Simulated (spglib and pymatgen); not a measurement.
Space group Imma (No. 74); a = 5.0402 Å, b = 5.5040 Å, c = 7.8414 Å, α = 90.00°, β = 90.00°, γ = 90.00°

```json
[
 {"atom": "Ce", "site": "4e", "symmetry": "mm2", "x": "0.0000", "y": "0.2500", "z": "0.1238"},
 {"atom": "Ru", "site": "4b", "symmetry": "2/m..", "x": "0.0000", "y": "0.0000", "z": "0.5000"},
 {"atom": "Os", "site": "4d", "symmetry": ".2/m.", "x": "0.2500", "y": "0.2500", "z": "0.7500"}
]
```

Problem. What layers does a cut along (010) meet, and what is the surface unit cell?

Solution. Surface mesh 5.040 Å × 7.841 Å, angle 90.0°, area 39.52 Å². The stacking repeats (up to a lateral shift) every 2.752 Å. Layers (atoms within 0.1 Å grouped), per mesh:

```tsv
layer	height (Å)	atoms	gap to next (Å)
1	0.00	Ce2 Os2	1.38
2	1.38	Ru2	1.38
```

The structure is the DFT-relaxed one (GGA, GGA+U or r2SCAN) of Materials Project entry mp-1226566. Analysis: spglib and pymatgen, 0.01 Å.
